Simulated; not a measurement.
We look at the energy of configuration A over configuration B. The value is E(A) − E(B).

Cell A: a stack of composition Ti2NO2 on the in-plane vectors of Ti (hcp, P6₃/mmc) (0001), but not a cut of that crystal, 5 atoms, hexagonal cell of 2.94 Å (7.5 Å²), symmetry P-3m1, 4.8 Å thick under 15 Å of vacuum, so it may be strained; planes from bottom to top: O | Ti | N | Ti | O; foreign atoms: N bound to 6 Ti at 2.17 Å; two times O bound to 3 Ti at 1.99 Å; a model cell; partly filled levels (a metallic host or states in the gap) with PBE; spin state with PBE: run without spin, k-point mesh 18×18×1.
```
CELL_PARAMETERS angstrom
      2.93958     0.00000     0.00000
      1.46979     2.54575     0.00000
      0.00000     0.00000    20.27480
ATOMIC_POSITIONS crystal
  N  0.00000 0.00000 0.50000
  Ti 0.33333 0.33333 0.56657
  Ti 0.66667 0.66667 0.43343
  O  0.00000 0.00000 0.61793
  O  0.00000 0.00000 0.38207
```

Cell B: a stack of composition Ti2NO2 on the in-plane vectors of Ti (hcp, P6₃/mmc) (0001), but not a cut of that crystal, 5 atoms, hexagonal cell of 2.94 Å (7.5 Å²), symmetry P-3m1, 4.5 Å thick under 16 Å of vacuum, so it may be strained; planes from bottom to top: O | Ti | N | Ti | O; foreign atoms: N bound to 6 Ti at 2.12 Å; two times O bound to 3 Ti at 1.95 Å; a model cell; partly filled levels (a metallic host or states in the gap) with PBE; spin state with PBE: run without spin, k-point mesh 18×18×1.
```yaml
crystal:
  lattice:
    - [2.93958, 0.00000, 0.00000]
    - [1.46979, 2.54575, 0.00000]
    - [0.00000, 0.00000, 20.27480]
  atoms:
    - { symbol: N, position: [0.00000, 0.00000, 0.50000] }
    - { symbol: Ti, position: [0.33333, 0.33333, 0.56289] }
    - { symbol: Ti, position: [0.66667, 0.66667, 0.43711] }
    - { symbol: O, position: [0.66667, 0.66667, 0.61075] }
    - { symbol: O, position: [0.33333, 0.33333, 0.38925] }
```

All numbers come from an electronic-structure code, plane waves with PAW, its PAW set soft_1, cutoff 420 eV, 500 eV for r2SCAN. The structures are at rest with PBE, within the held lattices; other levels are single points on them. Neutral cells; Fermi-Dirac smearing of at most 0.10 eV in the solids, energies taken to zero width. The lattices are those relaxed with PBE or held as stated, so at other levels the solids can be strained, which adds to the spread. A dispersion term (D3(BJ), or D4 for r2SCAN) was computed beside these levels and is taken off wherever the name lacks it. No zero-point or thermal terms. Cells are local rest points, mostly with their start's symmetry. No correction for cell size. Cell A has symmetry P-3m1 and got no random move, so less symmetric positions, which may lie lower, weren't tried. Cell B has symmetry P-3m1 and got no random move, so less symmetric positions, which may lie lower, weren't tried.

### Question
Estimate the value that r2SCAN returns for this input.

### Answer
1.39 eV for A less B, so B lies lower.

### Question
What do the other levels give, and how wide is the spread?

### Answer
```
Level  value (eV)  less r2SCAN
-----  ----------  -----------
PBE          1.20        -0.19
```

The levels span 0.19 eV, from PBE (1.20) to r2SCAN (1.39).
